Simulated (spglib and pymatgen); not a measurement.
**Ba₃SrNb₂O₉: a form to analyse**

Ba$_{3}$SrNb$_{2}$O$_{9}$: hexagonal, a = 6.1004 Å, b = 6.1004 Å, c = 16.1107 Å, α = 90.00°, β = 90.00°, γ = 120.00°.

**Question.** Compute d for (-1 0 1) and (123) and their interplanar angle.

**Answer.** d(-1 0 1) = 5.020 Å, d(123) = 1.872 Å, angle between normals 124.4°; both lie in the zone [-1 2 -1].

**Question.** Compute d for (2 0 -1) and (013) and their interplanar angle.

**Answer.** d(2 0 -1) = 2.607 Å, d(013) = 3.766 Å, angle between normals 76.2°; both lie in the zone [1 -6 2].

**Question.** Give the spacings of the planes (332) and (122) and the angle between them.

**Answer.** d(332) = 1.009 Å, d(122) = 1.938 Å, angle between normals 12.6°; both lie in the zone [2 -4 3].

The structure is the DFT-relaxed one (GGA, GGA+U or r2SCAN) of Materials Project entry mp-540794. Analysis: spglib and pymatgen, 0.01 Å.
